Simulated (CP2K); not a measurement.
Worked example: self-consistent single point of CsCaH3 (P1, 5 atoms in the cell) in CP2K.

Method of the run: PBEsol, GPW, DZVP-MOLOPT-SR-GTH basis, GTH-PBE potentials (GTH_POTENTIALS) (CP2K).

The change in words: atoms moved at random. Reference geometry:
```yaml
crystal:
  lattice:
    - [4.62119, 0.00000, 0.00000]
    - [0.00000, 4.62119, 0.00000]
    - [0.00000, 0.00000, 4.62119]
  atoms:
    - { symbol: Cs, position: [0.00000, 0.00000, 0.00000] }
    - { symbol: Ca, position: [0.50000, 0.50000, 0.50000] }
    - { symbol: H, position: [0.50000, 0.00000, 0.50000] }
    - { symbol: H, position: [0.00000, 0.50000, 0.50000] }
    - { symbol: H, position: [0.50000, 0.50000, 0.00000] }
```

Reference input (self-consistent single point, DFT PBEsol, GPW, DZVP-MOLOPT-SR-GTH basis, GTH-PBE potentials (GTH_POTENTIALS)): CUTOFF = 500 Ry; REL_CUTOFF = 50 Ry; SMEAR/METHOD = FERMI_DIRAC; ELECTRONIC_TEMPERATURE = 116.05 K; KPOINTS/SCHEME = MONKHORST-PACK 6 6 6; GAMMA_CENTERED = T; XC_FUNCTIONAL = PBE:PBESOL; Cs/BASIS_SET = DZVP-MOLOPT-SR-GTH-q9; Cs/POTENTIAL = GTH-PBE-q9; Ca/BASIS_SET = DZVP-MOLOPT-SR-GTH-q10; Ca/POTENTIAL = GTH-PBE-q10; H/BASIS_SET = DZVP-MOLOPT-SR-GTH-q1. This run's input differs from it in these lines:

```diff
@@ -74,7 +74,7 @@
       SCALED
-      Cs       0.00000000     0.00000000     0.00000000
-      Ca       0.50000000     0.50000000     0.50000000
-      H        0.50000000     0.00000000     0.50000000
-      H        0.00000000     0.50000000     0.50000000
-      H        0.50000000     0.50000000     0.00000000
+      Cs      -0.00374600    -0.01815700    -0.00258900
+      Ca       0.50682500     0.50317700     0.49919000
+      H        0.50080200     0.00598600     0.50391000
+      H       -0.00389600     0.50200700     0.49841200
+      H        0.50001500     0.50698700     0.00107600
     &END COORD
```

Output, abridged:

```
 SCF WAVEFUNCTION OPTIMIZATION

  Step     Update method      Time    Convergence         Total energy    Change
     1 NoMix/Diag. 0.30E+00      -     1.15181916       -58.3736616196 -5.84E+01
     2 Broy./Diag. 0.30E+00      -     0.01357591       -58.4208758644 -4.72E-02
     3 Broy./Diag. 0.30E+00      -     0.05531413       -58.4169763804  3.90E-03
     4 Broy./Diag. 0.30E+00      -     0.03625167       -58.4899715707 -7.30E-02
     5 Broy./Diag. 0.30E+00      -     0.02957645       -58.5192741692 -2.93E-02
     6 Broy./Diag. 0.30E+00      -     0.01224221       -58.5013841192  1.79E-02
   [... 8 lines left out ...]
    15 Broy./Diag. 0.30E+00      -     0.00000536       -58.4959837987 -1.77E-05
    16 Broy./Diag. 0.30E+00      -     0.00000152       -58.4959937330 -9.93E-06
    17 Broy./Diag. 0.30E+00      -     0.00000160       -58.4959937094  2.36E-08
    18 Broy./Diag. 0.30E+00      -     0.00000074       -58.4959918124  1.90E-06
  *** SCF run converged in    18 steps ***

  Overlap energy of the core charge distribution:               0.00000000000000
  Self energy of the core charge distribution:               -118.87763853342788
  Core Hamiltonian energy:                                     26.75109308659627
  Hartree energy:                                              42.89546315037384
  Exchange-correlation energy:                                 -9.26490951591098
  Electronic entropic energy:                                  -0.00000000000000
  Fermi energy:                                                 0.16890692276995

  Total energy:                                               -58.49599181236876
  Total energy (extrapolated to T->0):                        -58.49599181236876

   [... lines left out ...]

 STRESS| Analytical stress tensor [bar]
 STRESS|                        x                   y                   z
 STRESS|      x       -1.75192473503E+04   2.44331244790E+02   4.97110263220E+01
 STRESS|      y        2.44331244790E+02  -1.82872205910E+04   1.19742416657E+01
 STRESS|      z        4.97110263220E+01   1.19742416657E+01  -1.82831303863E+04
 STRESS| 1/3 Trace                                            -1.80298661092E+04
```

The run converged in 18 iterations. Against the reference run the free energy goes up by 2.5 meV/atom, the pressure moves little (-1.86 to -1.80 GPa), the largest force goes from 0.000 to 0.170 eV/Å and the gap on the mesh hardly changes (2.809 to 2.808 eV).

The starting cell comes from a database of computed structures (which also holds hypothetical and non-ambient phases and stackings), without a prior relaxation at this level. For this run, on top of that: atoms moved at random. Values carry the incompleteness of an atom-centred basis. The potentials were made for another functional than the one used.

Cost on one core of a shared machine: roughly 50 s.
